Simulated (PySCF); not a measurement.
Gas-phase reaction: GeHCl3 + HCl ⇌ GeH2Cl2 + Cl2

Method: PySCF energies plus ideal-gas RRHO corrections (1 bar). † marks an energy on the PBE0/def2-TZVP geometry and frequencies; other levels use their own. MP2 and CCSD(T) freeze the core. 6-31G* has spherical d functions here. All species are closed-shell singlets. B3LYP is the form with VWN-RPA correlation. Ge: all electrons, no relativistic terms. MP2 isn't extrapolated to the basis-set limit. CCSD(T) isn't extrapolated to the basis-set limit.

| level | ΔH°(298 K), kJ |
|---|---|
| B3LYP/def2-TZVP† | … |
| CCSD(T)/def2-SVP† | 259 |
| CCSD(T)/def2-TZVPP† | … |
| HF/6-31G* | … |
| M06-2X/def2-TZVP† | 245 |
| MP2/def2-SVP† | … |
| PBE/def2-SVP | 237 |
| PBE0/def2-QZVP† | 235 |
| r2SCAN/def2-TZVP† | 242 |
| ωB97M-V/def2-TZVP† | 238 |
| ωB97X-V/def2-TZVP† | 239 |

Q: Some entries are withheld; supply them.

A: 
- B3LYP/def2-TZVP†, ΔH°(298 K), kJ: 227
- CCSD(T)/def2-TZVPP†, ΔH°(298 K), kJ: 248
- HF/6-31G*, ΔH°(298 K), kJ: 250
- MP2/def2-SVP†, ΔH°(298 K), kJ: 275
